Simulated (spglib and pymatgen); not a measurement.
## PbAu$_{2}$: a form to analyse

PbAu₂: cubic, a = 8.0603 Å, b = 8.0603 Å, c = 8.0603 Å, α = 90.00°, β = 90.00°, γ = 90.00°.

Problem. Compute d for (1 -2 3) and (3 -1 3) and their interplanar angle.

Solution. d(1 -2 3) = 2.154 Å, d(3 -1 3) = 1.849 Å, angle between normals 30.9°; both lie in the zone [-3 6 5].

Problem. Compute d for (203) and (2 0 -1) and their interplanar angle.

Solution. d(203) = 2.236 Å, d(2 0 -1) = 3.605 Å, angle between normals 82.9°; both lie in the zone [010].

Problem. Compute d for (012) and (0 -1 2) and their interplanar angle.

Solution. d(012) = 3.605 Å, d(0 -1 2) = 3.605 Å, angle between normals 53.1°; both lie in the zone [100].

Coordinates from mp-19871 of the Materials Project (computed, not measured). By spglib and pymatgen, symprec 0.01 Å.
